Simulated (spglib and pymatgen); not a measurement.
```cif
data_Au3Cd3Sm3
_chemical_formula_sum 'Sm3 Cd3 Au3'
_space_group_name_H-M_alt 'P-62m'
_space_group_IT_number 189
_space_group_name_Hall 'P -6 -2'
_cell_length_a 7.74299
_cell_length_b 7.74299
_cell_length_c 4.07368
_cell_angle_alpha 90.000
_cell_angle_beta 90.000
_cell_angle_gamma 120.000
loop_
_atom_site_label
_atom_site_type_symbol
_atom_site_symmetry_multiplicity
_atom_site_Wyckoff_symbol
_atom_site_fract_x
_atom_site_fract_y
_atom_site_fract_z
_atom_site_occupancy
Sm1 Sm 3 f 0.00000 0.59239 0.00000 1
Cd1 Cd 3 g 0.74568 0.74568 0.50000 1
Au1 Au 2 d 0.33333 0.66667 0.50000 1
Au2 Au 1 a 0.00000 0.00000 0.00000 1
```

Question: Which lines does a powder of this crystal give with Cu Kα radiation (λ = 1.54184 Å)?

Answer: Simulated powder pattern, Cu Kα, λ = 1.54184 Å (kinematic, ideal powder, no thermal factors, no anomalous dispersion; the 30 strongest lines at most, above 1 %, up to 2θ = 90°):

```tsv
2θ (°)	d (Å)	I/Imax (%)	hkl
22.97	3.871	19	(1 1 -2 0)
25.59	3.482	12	(1 0 -1 1)
26.59	3.353	3.8	(2 0 -2 0)
31.89	2.806	74	(1 1 -2 1)
34.65	2.589	100	(2 0 -2 1)
35.42	2.534	32	(2 1 -3 0)
40.35	2.235	47	(3 0 -3 0)
41.98	2.152	42	(2 1 -3 1)
44.48	2.037	26	(0002)
46.94	1.936	9.5	(2 2 -4 0)
48.98	1.860	8.0	(3 1 -4 0)
50.64	1.803	5.0	(1 1 -2 2)
54.22	1.692	10	(3 1 -4 1)
58.10	1.588	15	(2 1 -3 2)
61.60	1.506	27	(3 0 -3 2)
63.58	1.463	11	(4 1 -5 0)
64.78	1.439	33	(3 2 -5 1)
66.65	1.403	6.9	(2 2 -4 2)
68.08	1.377	6.6	(4 1 -5 1)
68.29	1.373	5.9	(3 1 -4 2)
73.37	1.290	3.5	(3 3 -6 0)
73.98	1.281	6.4	(1 1 -2 3)
74.48	1.274	10	(5 0 -5 1)
74.94	1.267	3.3	(4 2 -6 0)
75.54	1.259	11	(2 0 -2 3)
79.15	1.210	5.6	(4 2 -6 1)
80.19	1.197	6.5	(2 1 -3 3)
80.89	1.188	11	(4 1 -5 2)
83.75	1.155	7.0	(5 1 -6 1)
86.98	1.120	3.3	(5 0 -5 2)
```

Coordinates from mp-1206315 of the Materials Project (computed, not measured). (spglib and pymatgen; tolerance 0.01 Å.)
